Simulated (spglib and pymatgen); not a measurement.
## NaFe(MoO$_{4}$)$_{2}$ structure problem

NaFe(MoO$_{4}$)$_{2}$: monoclinic, a = 10.0212 Å, b = 5.3935 Å, c = 14.0023 Å, α = 90.00°, β = 90.02°, γ = 90.00°.

Compute d for (3 0 -1) and (1 -2 3) and their interplanar angle.

d(3 0 -1) = 3.249 Å, d(1 -2 3) = 2.274 Å, angle between normals 83.8°; both lie in the zone [-1 -5 -3].

Compute d for (120) and (321) and their interplanar angle.

d(120) = 2.604 Å, d(321) = 2.075 Å, angle between normals 25.2°; both lie in the zone [2 -1 -4].

Compute d for (-1 1 2) and (120) and their interplanar angle.

d(-1 1 2) = 3.931 Å, d(120) = 2.604 Å, angle between normals 53.0°; both lie in the zone [-4 2 -3].

The structure is the DFT-relaxed one (GGA, GGA+U or r2SCAN) of Materials Project entry mp-1190931. Analysis: spglib and pymatgen, 0.01 Å.
